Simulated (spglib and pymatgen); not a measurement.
Hf$_{3}$Tl$_{2}$(CuSe$_{4}$)$_{2}$: monoclinic, a = 14.9331 Å, b = 3.8219 Å, c = 14.5027 Å, α = 90.00°, β = 114.65°, γ = 90.00°.

Question: Compute d for (110) and (3 2 -1) and their interplanar angle.

Answer: d(110) = 3.679 Å, d(3 2 -1) = 1.783 Å, angle between normals 8.2°; both lie in the zone [-1 1 -1].

Question: Compute d for (-1 3 1) and (012) and their interplanar angle.

Answer: d(-1 3 1) = 1.267 Å, d(012) = 3.306 Å, angle between normals 27.2°; both lie in the zone [5 2 -1].

Question: Give the spacings of the planes (-1 3 3) and (-2 2 3) and the angle between them.

Answer: d(-1 3 3) = 1.231 Å, d(-2 2 3) = 1.769 Å, angle between normals 9.6°; both lie in the zone [3 -3 4].

Coordinates from mp-570700 of the Materials Project (computed, not measured). Analysis: spglib and pymatgen, 0.01 Å.
